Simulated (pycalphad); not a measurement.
Phase fractions of V-4.42Zr (at.%)

Computed with pycalphad from the COST 507 light-alloy database (1999), at 1 atm. The data set is of 1999 and partly superseded. Phase fractions are per mole of atoms. Kinetics are ignored, which matters at the lower temperatures.

| T (K) | LIQUID | BCC_A2 | V2ZR |
|---|---|---|---|
| 2150 | 1.000 | - | - |
| 2050 | 0.246 | 0.754 | - |
| 1950 | 0.064 | 0.936 | - |
| 1850 | 0.018 | 0.982 | - |
| 1750 | (withheld) | (withheld) | - |
| 1550 | - | (withheld) | - |
| 1450 | - | 0.967 | 0.033 |
| 1350 | - | 0.939 | 0.061 |
| 1250 | - | 0.917 | 0.083 |
| 1150 | - | 0.901 | 0.099 |
| 1050 | - | 0.889 | 0.111 |
| 950 | - | 0.880 | 0.120 |
| 850 | - | 0.874 | 0.126 |
| 750 | - | 0.871 | 0.129 |
| 650 | - | 0.869 | 0.131 |
| 550 | - | 0.868 | 0.132 |

Problem. What belongs in the gaps?

Solution. 
- 1750, LIQUID: 0.002
- 1750, BCC_A2: 0.998
- 1550, BCC_A2: 1.000

Database names, with the compositions (at.%) that they take in these runs: V2ZR: V 67 Zr 33. BCC_A2 is bcc.
